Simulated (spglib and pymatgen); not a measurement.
## Nb4Cr2Si5 in Ibam

```cif
data_Cr8Nb16Si20
_chemical_formula_sum 'Nb16 Cr8 Si20'
_space_group_name_H-M_alt 'Ibam'
_space_group_IT_number 72
_space_group_name_Hall '-I 2 2c'
_cell_length_a 7.89281
_cell_length_b 16.29388
_cell_length_c 4.95867
_cell_angle_alpha 90.000
_cell_angle_beta 90.000
_cell_angle_gamma 90.000
loop_
_atom_site_label
_atom_site_type_symbol
_atom_site_symmetry_multiplicity
_atom_site_Wyckoff_symbol
_atom_site_fract_x
_atom_site_fract_y
_atom_site_fract_z
_atom_site_occupancy
Nb1 Nb 8 j 0.25576 0.06364 0.00000 1
Nb2 Nb 8 j 0.38644 0.35660 0.00000 1
Cr1 Cr 8 g 0.00000 0.30655 0.25000 1
Si1 Si 4 a 0.00000 0.00000 0.25000 1
Si2 Si 8 j 0.08206 0.42958 0.00000 1
Si3 Si 8 j 0.20611 0.21794 0.00000 1
```

### Question
Decompose the zone-centre vibrations into irreducible representations and say which are IR or Raman active.

### Answer
Point group mmm, 22 atoms in the primitive cell, 66 modes. Γ = 9Ag + 11B1g + 6B2g + 7B3g + 5Au + 7B1u + 10B2u + 11B3u. Acoustic: B1u + B2u + B3u. IR active: 6B1u + 9B2u + 10B3u. Raman active: 9Ag + 11B1g + 6B2g + 7B3g. Silent: 5Au. (Labels as in phonopy's character tables, standard setting.)

Structure: Materials Project mp-3276, relaxed with DFT. Worked out with spglib and pymatgen to 0.01 Å.
